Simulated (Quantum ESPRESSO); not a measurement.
## Converging the plane-wave cutoff: Li2ZrN2 (P3m1, 5 atoms in the cell)

```xyz
5
Lattice="3.2881 0.0000 0.0000 -1.6441 2.8476 0.0000 0.0000 0.0000 5.4501" Properties=species:S:1:pos:R:3 pbc="T T T"
Li     1.6441     0.9492     2.1405
Li     0.0000     1.8984     3.3596
Zr     0.0000     0.0000     0.0000
N      1.6441     0.9492     4.2342
N      0.0000     1.8984     1.2159
```

Computed with PBEsol, SSSP 1.1.2 efficiency (PBE) pseudopotentials (plane waves; Quantum ESPRESSO).

Base settings: ecutwfc = 45 Ry; ecutrho = 360 Ry; occupations = smearing; smearing = fermi-dirac; degauss = 0.00147 Ry; input_dft = pbesol; potentials = {Li: li_pbe_v1.4.uspp.F.UPF, Zr: Zr_pbe_v1.uspp.F.UPF, N: N.pbe-n-radius_5.UPF}; K_POINTS = automatic 3 3 2 0 0 0; conv_thr = 1e-10 Ry; mixing_beta = 0.4.

Moved along: ecutrho.

The second cell is the first with its lattice scaled by 0.98.

The mesh stays at the base's, so the ladder's end is converged at best in this setting alone.

Only quantities that move along the ladder and can be compared are tabulated; the gap is left out on so coarse a mesh.

The count of work is k-points × plane waves × bands × iterations; it is no time. 

The starting cell comes from a database of computed structures (which also holds hypothetical and non-ambient phases and stackings), without a prior relaxation at this level. Its lattice was rescaled by up to half a per cent. One atom was moved a little off its site on purpose. In the base run, with a pressure of about -4 GPa the cell is away from its equilibrium volume at this level.

```csv
ecutwfc,free energy less the last step's (meV/atom),energy of the compressed cell less the first (meV/atom),pressure (GPa),largest difference of a force vector from the last step's (eV/Å),count of work / last
15.5 Ry,3302.50,8.59,-149.18,0.313,0.045
18 Ry,1725.16,-32.69,-86.73,0.138,0.057
20 Ry,1035.87,8.26,-56.59,0.216,0.073
22 Ry,619.61,1.15,-37.53,0.150,0.080
25 Ry,290.11,1.08,-21.62,0.008,0.10
27 Ry,174.63,9.30,-15.66,0.019,0.10
31 Ry,59.42,6.98,-8.77,0.021,0.16
36 Ry,15.71,6.12,-5.01,0.004,0.17
40 Ry,8.42,5.43,-3.93,0.000,0.23
45 Ry,7.48,5.37,-3.74,0.001,0.25
50 Ry,6.60,5.34,-3.85,0.001,0.31
54 Ry,5.20,5.41,-3.91,0.001,0.38
61 Ry,2.71,5.42,-3.88,0.000,0.43
68 Ry,1.13,5.42,-3.79,0.000,0.47
79 Ry,0.39,5.42,-3.70,0.000,0.62
90 Ry,0.28,5.42,-3.70,0.000,0.80
108 Ry,0.00,5.42,-3.71,0.000,1.0
```

Coarsest ecutwfc that holds the energy of the compressed cell less the first within 0.2 meV/atom of the last step, with all finer ones: 40 Ry, at 0.23 of the last step's count of work; the step before is off by 0.69 meV/atom.

Coarsest ecutwfc that holds the forces within 0.01 eV/Å of the last step, with all finer ones: 36 Ry, at 0.17 of the last step's count of work; the step before is off by 0.021 eV/Å.

Coarsest ecutwfc that holds the pressure within 0.05 GPa of the last step, with all finer ones: 79 Ry; the step before is off by 0.09 GPa.

The energy difference between the two cells stays within 1 meV/atom of the last step's from 36 Ry on, the total only from 79 Ry on: much of the error is common to both cells and cancels.

Two neighbours can agree and both be off: 40 Ry and 45 Ry differ by 0.94 meV/atom in the free energy, yet lie about 7.5 meV/atom from the last step.

At the lowest cutoff the pressure lies 145 GPa under the last step's, the usual sign of Pulay stress in an incomplete plane-wave basis.
